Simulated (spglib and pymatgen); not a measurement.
A powder of Ca$_{2}$AlH$_{8}$S$_{2}$Cl(O$_{6}$F)$_{2}$ is tetragonal.

Simulated powder pattern, Cu Kα1, λ = 1.54056 Å (kinematic, ideal powder, no thermal factors, no anomalous dispersion; the 18 strongest lines at most, above 1 %, up to 2θ = 90°):

```json
[
 {"2θ (°)": "13.38", "I/Imax (%)": "27"},
 {"2θ (°)": "22.50", "I/Imax (%)": "32"},
 {"2θ (°)": "23.88", "I/Imax (%)": "23"},
 {"2θ (°)": "25.57", "I/Imax (%)": "100"},
 {"2θ (°)": "26.95", "I/Imax (%)": "17"},
 {"2θ (°)": "28.96", "I/Imax (%)": "16"},
 {"2θ (°)": "29.45", "I/Imax (%)": "15"},
 {"2θ (°)": "35.26", "I/Imax (%)": "10"},
 {"2θ (°)": "36.31", "I/Imax (%)": "12"},
 {"2θ (°)": "36.47", "I/Imax (%)": "12"},
 {"2θ (°)": "37.49", "I/Imax (%)": "11"},
 {"2θ (°)": "40.96", "I/Imax (%)": "24"},
 {"2θ (°)": "44.06", "I/Imax (%)": "13"},
 {"2θ (°)": "44.94", "I/Imax (%)": "15"},
 {"2θ (°)": "52.53", "I/Imax (%)": "9.4"},
 {"2θ (°)": "59.20", "I/Imax (%)": "9.2"},
 {"2θ (°)": "59.28", "I/Imax (%)": "20"},
 {"2θ (°)": "59.31", "I/Imax (%)": "12"}
]
```

### Question
What lattice and cell parameters give these lines?

### Answer
Centring I, a = b = 6.9627 Å, c = 13.2207 Å, α = β = γ = 90.00°. Lines: 13.38° (002), 22.50° (112), 23.88° (103), 25.57° (200), 26.95° (004), 28.96° (202), 29.45° (211)+(121), 35.26° (123)+(213), 36.31° (105), 36.47° (220), 37.49° (204), 40.96° (310)+(130), 44.06° (303), 44.94° (215)+(125), 52.53° (400), 59.20° (235)+(325), 59.28° (316)+(136), 59.31° (240)+(420). The structure behind the pattern has space group I4/m (No. 87); the lines alone need not fix it.

The structure is the DFT-relaxed one (GGA, GGA+U or r2SCAN) of Materials Project entry mp-643446. (spglib and pymatgen; tolerance 0.01 Å.)
